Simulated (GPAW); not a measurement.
Band structure of SrHI (P1, 6 atoms in the cell).

```
CELL_PARAMETERS angstrom
      4.28957     0.00000     0.00000
      0.00000     4.28957     0.00000
      0.00000     0.00000     9.09781
ATOMIC_POSITIONS crystal
  Sr 0.99513 0.49668 0.14169
  Sr 0.49912 0.99991 0.85416
  H  0.50918 0.49842 0.00064
  H  0.99584 0.00235 0.00108
  I  0.99964 0.50069 0.68505
  I  0.50110 0.00195 0.31738
```

Method: LDA (Perdew-Wang 92), GPAW PAW datasets LDA (gpaw-data 1.0.1) (plane waves; GPAW).

Settings: mode = pw; ecut = 850 eV; xc = LDA; kpts = 4 4 2; mesh shift (steps) = 0 0 0; occupations.name = fermi-dirac; occupations.width = 0 eV; nbands = -6; convergence.density = 1e-05 e/electron; convergence.energy = 1e-05 eV/electron; convergence.bands = -4; symmetry.symmorphic = false; symmetry.tolerance = 0.0005; maxiter = 150.

The starting cell comes from a database of computed structures (which also holds hypothetical and non-ambient phases and stackings), without a prior relaxation at this level. Its atoms were displaced at random from the sites of space group no. 129. Spin-orbit coupling is off.

Question: Predict the gap along the standard path and the places of the band edges.

Answer: The gap along the path is 3.14 eV, from Z to M; the smallest direct gap on it is 3.41 eV.

Levels in eV from the top of the valence band on the SCF mesh, bands 15 to 22:
```
point     15     16     17     18    19    20    21    22
-----  -----  -----  -----  -----  ----  ----  ----  ----
Γ      -0.91  -0.91  -0.65  -0.65  3.49  3.89  4.68  4.76
X      -0.85  -0.69  -0.53  -0.51  3.82  3.88  4.70  4.74
M      -1.42  -1.32  -1.23  -1.23  3.14  3.22  5.77  5.83
Z      -0.92  -0.62  -0.62   0.00  3.41  3.65  4.51  4.66
R      -0.99  -0.95  -0.85  -0.70  4.28  4.31  4.82  4.86
A      -1.46  -1.37  -1.21  -1.21  3.86  3.94  4.68  4.74
```
